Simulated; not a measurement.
All values below come from an electronic-structure code with frozen-core CCSD(T)/def2-TZVPP // r2SCAN-D4/def2-SVP.

Input for the program:
```yaml
crystal:
  periodic: [false, false, false]
  atoms:
    - { symbol: Zn, position_ang: [0.002757, 0.058482, 0.068213] }
    - { symbol: F, position_ang: [1.56414, -0.581565, 0.463857] }
    - { symbol: N, position_ang: [-1.612948, 0.623856, -0.501721] }
    - { symbol: H, position_ang: [-1.684387, 1.630818, -0.65217] }
    - { symbol: H, position_ang: [-2.392709, 0.369891, 0.10588] }
basis:
  gaussian: { orbitals: def2-TZVPP }
correlation:
  method: ccsd_t
```

Output:

```
WARN dft: RAYON_NUM_THREADS=2 ignored (pool sized by the plan → 2); use --threads N
Functional definition: HF
1012 factors; integrals over basis functions are off by at most 8.3e-4 eV
mean field evaluation 1: about -52594.5301 eV, gradient 4.6e1 eV
mean field evaluation 2: about -52594.7410 eV, gradient 4.6e1 eV
mean field evaluation 4: about -52598.4473 eV, gradient 4.8e0 eV
mean field evaluation 8: about -52598.4922 eV, gradient 5.8e-1 eV
mean field evaluation 16: about -52594.5299 eV, gradient 4.6e1 eV
mean field -52598.49322442 eV, -1932.9589734581 hartree, gradient 2.0e-6 eV, S^2 0.000000; 0 other end points of the search recorded, 0 dependent functions left out
7 core orbitals not correlated
reference -52598.49322442 eV, -1932.9589734581 hartree; 17, 17 occupied and 130, 130 virtual orbitals, 1012 factors
second order -35.70288871 eV of doubles, -0.00000000 eV of singles
cycle   1  -32.14892395 eV  change     3.6e0 eV  update   1.6e-1
cycle   2  -33.38583881 eV  change    -1.2e0 eV  update   7.5e-2
cycle   3  -33.61154842 eV  change   -2.3e-1 eV  update   2.5e-2
cycle   4  -33.57648063 eV  change    3.5e-2 eV  update   1.1e-2
cycle   5  -33.54984916 eV  change    2.7e-2 eV  update   3.8e-3
cycle   6  -33.55344370 eV  change   -3.6e-3 eV  update   1.5e-3
cycle   7  -33.55408137 eV  change   -6.4e-4 eV  update   6.3e-4
cycle   8  -33.55312232 eV  change    9.6e-4 eV  update   2.2e-4
cycle   9  -33.55335425 eV  change   -2.3e-4 eV  update   8.5e-5
cycle  10  -33.55349761 eV  change   -1.4e-4 eV  update   3.6e-5
cycle  11  -33.55339939 eV  change    9.8e-5 eV  update   1.9e-5
cycle  12  -33.55338250 eV  change    1.7e-5 eV  update   9.7e-6
perturbative correction -0.90088476 eV, -0.0331069045 hartree
Total energy: -52632.94749168 eV, -1934.2251444262 hartree
```

Cost: very roughly 70 core-seconds.
